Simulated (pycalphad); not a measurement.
## Phase fractions of Zn-50.18Cr (at.%)

All values are pycalphad results on the COST 507 light-alloy database (1999) (1 atm), not direct measurements. No gas phase is included, though pure Zn would boil below 1450 K. The data set is of 1999 and partly superseded. Phase fractions are per mole of atoms. Diffusion is slow at the low end, where real alloys seldom reach equilibrium.

```tsv
T (K)	LIQUID	BCC_A2	CRZN13
1450	0.605	0.395	-
1400	0.581	0.419	-
1350	0.563	0.437	-
1300	0.549	0.451	-
1250	0.539	0.461	-
1200	0.530	0.470	-
1150	0.523	0.477	-
1100	0.517	0.483	-
1050	0.513	0.487	-
1000	0.509	0.491	-
950	0.506	0.494	-
900	0.504	0.496	-
850	0.502	0.498	-
800	0.501	0.499	-
750	-	0.464	0.536
700	-	0.464	0.536
650	-	0.463	0.537
600	-	0.463	0.537
550	-	0.463	0.537
500	-	0.463	0.537
450	-	0.463	0.537
400	-	0.463	0.537
350	-	0.463	0.537
```

Database names, with the compositions (at.%) that they take in these runs: CRZN13: Zn 93 Cr 7. BCC_A2 is bcc.
